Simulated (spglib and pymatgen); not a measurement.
```
CELL_PARAMETERS angstrom
      0.00000     3.85200     3.85200
      3.85200     0.00000     3.85200
      3.85200     3.85200     0.00000
ATOMIC_POSITIONS crystal
  Sr 0.75000 0.75000 0.75000
  Sr 0.50000 0.50000 0.50000
  Rh 0.12500 0.62500 0.12500
  Rh 0.12500 0.12500 0.12500
  Rh 0.62500 0.12500 0.12500
  Rh 0.12500 0.12500 0.62500
```

Compute the reciprocal basis b1, b2, b3 (a_i·b_j = 2π δ_ij).

rows in 1/Å:
```
-0.8156   0.8156   0.8156
 0.8156  -0.8156   0.8156
 0.8156   0.8156  -0.8156
```

Zone volume 2.170 Å⁻³.

How many irreducible k-points remain of a Γ-centred 10×10×10 mesh, with time reversal?

47 of 1000.

The structure is the DFT-relaxed one (GGA, GGA+U or r2SCAN) of Materials Project entry mp-1328. Analysis: spglib and pymatgen, 0.01 Å.
